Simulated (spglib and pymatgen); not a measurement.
Space group Im-3 (No. 204); a = 8.105 Å, b = 8.105 Å, c = 8.105 Å, α = 90.00°, β = 90.00°, γ = 90.00°

```json
[
 {"atom": "La", "site": "2a", "symmetry": "m-3.", "x": "0.0000", "y": "0.0000", "z": "0.0000"},
 {"atom": "P", "site": "24g", "symmetry": "m..", "x": "0.0000", "y": "0.3577", "z": "0.1435"},
 {"atom": "Os", "site": "8c", "symmetry": ".-3.", "x": "0.2500", "y": "0.2500", "z": "0.2500"}
]
```

Q: Compute the powder pattern for Cu Kα radiation (λ = 1.54184 Å).

A: Simulated powder pattern, Cu Kα, λ = 1.54184 Å (kinematic, ideal powder, no thermal factors, no anomalous dispersion; the 30 strongest lines at most, above 1 %, up to 2θ = 90°):

```
2θ (°)  I/Imax (%)          hkl
------  ----------  -----------
15.46          5.0        (110)
21.93           50        (200)
26.95          3.0        (211)
31.21          100        (220)
35.01           16  (301)+(310)
38.48           20        (222)
41.70           11  (312)+(321)
44.73           17        (400)
50.35           41  (402)+(420)
55.55           51        (422)
58.03          7.9  (431)+(501)
62.80          1.7  (512)+(521)
65.11           11        (440)
69.60          8.3  (442)+(600)
73.97           21  (620)+(602)
76.12          1.3  (514)+(541)
78.24          9.4        (622)
80.35          2.0  (613)+(631)
82.45          8.7        (444)
86.62          9.2  (604)+(640)
```

Structure: Materials Project mp-1021506, relaxed with DFT. Analysis: spglib and pymatgen, 0.01 Å.
